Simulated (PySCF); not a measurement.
Gas-phase reaction: SiH4 + 2 SiHCl3 = 3 SiH2Cl2

Method: PySCF energies plus ideal-gas RRHO corrections (1 bar). Table values come from the NASA 1993 polynomials. † marks an energy on the PBE0/def2-TZVP geometry and frequencies; other levels use their own. All species are closed-shell singlets. For this reaction the table lies outside the span of B3LYP, CCSD(T), M06-2X, MP2, PBE0, r2SCAN, ωB97M-V, ωB97X-V in their largest bases here; which side is off was not settled. The table's entry may be an old estimate for SiHCl3, SiH2Cl2 (not checked at source).

PBE0/def2-QZVP† gives ΔH°(298 K) = 4.8 kJ.

Q: What does PBE/def2-SVP give, and where does the table lie?

A: PBE/def2-SVP: 16.9 kJ. Table: -3.4 kJ.
